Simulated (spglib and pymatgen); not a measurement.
Space group P-62m (No. 189); a = b = 6.940 Å, c = 4.145 Å, α = β = 90.00°, γ = 120.00°

```json
[
 {"atom": "Tm", "site": "3g", "symmetry": "m2m", "x": "0.4193", "y": "0.4193", "z": "0.5000"},
 {"atom": "Si", "site": "2c", "symmetry": "-6..", "x": "0.3333", "y": "0.6667", "z": "0.0000"},
 {"atom": "Si", "site": "1b", "symmetry": "-62m", "x": "0.0000", "y": "0.0000", "z": "0.5000"},
 {"atom": "Ag", "site": "3f", "symmetry": "m2m", "x": "0.0000", "y": "0.2505", "z": "0.0000"}
]
```

Problem. Compute the powder pattern for Cu Kα radiation (λ = 1.54184 Å).

Solution. Simulated powder pattern, Cu Kα, λ = 1.54184 Å (kinematic, ideal powder, no thermal factors, no anomalous dispersion; the 30 strongest lines at most, above 1 %, up to 2θ = 90°):

| 2θ (°) | d (Å) | I/Imax (%) | hkl |
|---|---|---|---|
| 21.44 | 4.145 | 3.1 | (0001) |
| 25.67 | 3.470 | 20 | (1 1 -2 0) |
| 26.11 | 3.412 | 21 | (1 0 -1 1) |
| 29.73 | 3.005 | 13 | (2 0 -2 0) |
| 33.68 | 2.661 | 100 | (1 1 -2 1) |
| 36.95 | 2.433 | 70 | (2 0 -2 1) |
| 39.68 | 2.272 | 51 | (2 1 -3 0) |
| 43.67 | 2.073 | 23 | (0002) |
| 45.26 | 2.003 | 9.0 | (3 0 -3 0) |
| 45.54 | 1.992 | 2.8 | (2 1 -3 1) |
| 51.35 | 1.779 | 6.6 | (1 1 -2 2) |
| 53.73 | 1.706 | 5.3 | (2 0 -2 2) |
| 55.10 | 1.667 | 15 | (3 1 -4 0) |
| 57.59 | 1.600 | 3.9 | (2 2 -4 1) |
| 59.80 | 1.547 | 32 | (3 1 -4 1) |
| 60.47 | 1.531 | 29 | (2 1 -3 2) |
| 61.74 | 1.503 | 3.4 | (4 0 -4 0) |
| 64.72 | 1.440 | 6.0 | (3 0 -3 2) |
| 66.15 | 1.413 | 2.8 | (4 0 -4 1) |
| 72.21 | 1.308 | 17 | (3 2 -5 1) |
| 72.81 | 1.299 | 13 | (3 1 -4 2) |
| 73.82 | 1.284 | 10 | (1 1 -2 3) |
| 75.77 | 1.255 | 8.5 | (2 0 -2 3) |
| 76.13 | 1.250 | 4.8 | (4 1 -5 1) |
| 78.65 | 1.216 | 3.3 | (4 0 -4 2) |
| 79.79 | 1.202 | 4.4 | (5 0 -5 0) |
| 83.60 | 1.157 | 4.6 | (3 3 -6 0) |
| 83.79 | 1.154 | 4.2 | (5 0 -5 1) |
| 85.49 | 1.136 | 3.6 | (4 2 -6 0) |
| 89.46 | 1.095 | 3.5 | (4 2 -6 1) |

Coordinates from mp-1079093 of the Materials Project (computed, not measured). By spglib and pymatgen, symprec 0.01 Å.
